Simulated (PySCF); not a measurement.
Gas-phase reaction: GaCl₂ + HCl → GaH + 3 Cl

Method: PySCF energies plus ideal-gas RRHO corrections (1 bar). † marks an energy on the PBE0/def2-TZVP geometry and frequencies; other levels use their own. MP2 freezes the core. 6-31G* has spherical d functions here. Open shells (unrestricted): GaCl₂ (multiplicity 2), Cl (multiplicity 2); the rest are closed-shell singlets. Spin-orbit splitting is ignored; it lowers the true energy and changes the entropy of Cl. Ga: all electrons, no relativistic terms. GaCl₂, GaH: computed as isolated molecules; such fragments, hydroxides, amides, oligomers or adducts are transient or little studied in the gas. MP2 isn't extrapolated to the basis-set limit.

| level | ΔH°(298 K), kJ |
|---|---|
| HF/6-31G* | ___ |
| MP2/def2-SVP† | 807 |
| MP2/def2-TZVPP† | ___ |
| PBE/def2-SVP | ___ |
| r2SCAN/def2-TZVP† | 863 |
| ωB97X-V/def2-TZVP† | 831 |

### Question
Fill in the missing entries.

### Answer

- HF/6-31G*, ΔH°(298 K), kJ: 585
- MP2/def2-TZVPP†, ΔH°(298 K), kJ: 869
- PBE/def2-SVP, ΔH°(298 K), kJ: 853
